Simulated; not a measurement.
## Convergence study of the plane-wave cutoff for CdGa2Te4 (C2, 7 atoms in the cell)

```xyz
7
Lattice="-3.1186 3.1186 5.9732 3.1186 -3.1186 5.9732 3.1186 3.1186 -5.9732" Properties=species:S:1:pos:R:3 pbc="T T T"
Cd     0.0000     0.0000     0.0500
Ga     3.1186     0.0000     2.9866
Ga     0.0000     0.0000     5.9732
Te     4.5329     1.5917    -1.6393
Te     1.5917     1.7043     1.6393
Te    -1.4143     1.5269     4.3339
Te     1.5269     1.4143     7.6124
```

Level of theory: PBEsol, default PAW files made with PBE (plane waves).

Base settings: basis.ecutwfc = 420 eV; kpoints.mp_grid.grid = 2 2 2; hamiltonian.xc = pbesol; hamiltonian.pseudopotentials = {kind: paw} (the program's default PAW files); scf.occupations.method = fermi_dirac; scf.occupations.width = 0.02 eV.

The second cell is the first with its lattice scaled by 0.98.

The mesh stays at the base's, so the ladder's end is converged at best in this setting alone.

The first pressure column holds the program's estimate of the finite-basis (Pulay) stress, which hides part of the cutoff error; the other is without it.

Only quantities that move along the ladder and can be compared are tabulated; the gap is left out on so coarse a mesh.

The count of work is k-points × plane waves × bands × iterations; it is no time. 

The starting cell comes from a database of computed structures (which also holds hypothetical and non-ambient phases and stackings), without a prior relaxation at this level. Its lattice was rescaled by up to half a per cent. One atom was moved a little off its site on purpose.

| basis.ecutwfc | free energy less the last step's (meV/atom) | energy of the compressed cell less the first (meV/atom) | pressure (GPa) | pressure without the Pulay estimate (GPa) | largest difference of a force vector from the last step's (eV/Å) | count of work / last |
|---|---|---|---|---|---|---|
| 145 eV | 60085.24 | 1579.13 | 1.51 | -969.33 | 1.153 | 0.071 |
| 170 eV | 24767.67 | 1729.48 | -5.77 | -491.11 | 0.868 | 0.081 |
| 190 eV | 12594.72 | -522.32 | -0.55 | -288.22 | 0.271 | 0.091 |
| 210 eV | 5757.34 | -19.56 | -1.03 | -154.79 | 0.180 | 0.11 |
| 230 eV | 2509.76 | 97.29 | -1.22 | -79.51 | 0.123 | 0.13 |
| 250 eV | 1068.31 | -39.94 | -1.15 | -39.94 | 0.092 | 0.14 |
| 295 eV | 113.20 | 3.82 | -1.09 | -7.02 | 0.017 | 0.18 |
| 335 eV | 10.93 | 0.31 | -1.21 | -1.90 | 0.006 | 0.19 |
| 380 eV | 2.12 | 0.33 | -1.23 | -1.26 | 0.001 | 0.23 |
| 420 eV | 1.32 | 0.30 | -1.23 | -1.26 | 0.000 | 0.27 |
| 460 eV | 0.62 | 0.30 | -1.23 | -1.25 | 0.000 | 0.30 |
| 505 eV | 0.29 | 0.29 | -1.23 | -1.24 | 0.000 | 0.35 |
| 565 eV | 0.21 | 0.28 | -1.23 | -1.23 | 0.000 | 0.42 |
| 630 eV | 0.11 | 0.28 | -1.23 | -1.24 | 0.000 | 0.49 |
| 735 eV | 0.05 | 0.28 | -1.23 | -1.23 | 0.000 | 0.63 |
| 840 eV | 0.02 | 0.27 | -1.23 | -1.23 | 0.000 | 0.76 |
| 1010 eV | 0.00 | 0.27 | -1.23 | -1.23 | 0.000 | 1.0 |

Coarsest basis.ecutwfc that holds the forces within 0.02 eV/Å of the last step, with all finer ones: 295 eV, at 0.18 of the last step's count of work; the step before is off by 0.092 eV/Å.

Coarsest basis.ecutwfc that holds the free energy within 5 meV/atom of the last step, with all finer ones: 380 eV, at 0.23 of the last step's count of work; the step before is off by 11 meV/atom.

Coarsest basis.ecutwfc that holds the pressure without the Pulay estimate within 0.2 GPa of the last step, with all finer ones: 380 eV, at 0.23 of the last step's count of work; the step before is off by 0.67 GPa.

The energy difference between the two cells stays within 1 meV/atom of the last step's from 335 eV on, the total only from 460 eV on: much of the error is common to both cells and cancels.

At the lowest cutoff the pressure without the Pulay estimate lies 968 GPa under the last step's, the usual sign of Pulay stress in an incomplete plane-wave basis.

Keys are those of the program.
